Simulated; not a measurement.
Input file for the program: R-CCSD(T)/cc-pVDZ on C2H6O2 (SMILES OCCO), a point of a torsion scan.

Input for the program:
```yaml
crystal:
  periodic: [false, false, false]
  atoms:
    - {symbol: O, position_ang: [1.46822092, -0.28438685, 0.64178468]}
    - {symbol: C, position_ang: [0.58372991, 0.63344610, 0.04301183]}
    - {symbol: C, position_ang: [-0.76347960, -0.00464142, -0.36530898]}
    - {symbol: O, position_ang: [-1.86895337, 0.58573777, 0.26871823]}
    - {symbol: H, position_ang: [1.73159945, -0.94206873, -0.01057808]}
    - {symbol: H, position_ang: [0.40151749, 1.40089570, 0.79985664]}
    - {symbol: H, position_ang: [1.05811419, 1.11487765, -0.82111309]}
    - {symbol: H, position_ang: [-0.94602393, 0.12152632, -1.43447934]}
    - {symbol: H, position_ang: [-0.72237076, -1.08173793, -0.14215358]}
    - {symbol: H, position_ang: [-1.77028489, 0.48326350, 1.22242814]}
basis:
  gaussian:
    orbitals: cc-pVDZ
magnetization: {spin_polarized: false}
correlation: {method: ccsd_t, electrons: outside_noble_gas}
scf: {lower_state_search: off}
```

Q: Give the final energy of this run.

A: -229.6569 hartree (reference determinant -228.9418, T1 diagnostic 0.009).

Q: How many basis functions does it have, and what does it roughly cost on one machine?

A: 86 functions; about 7 core-seconds (a rough figure).
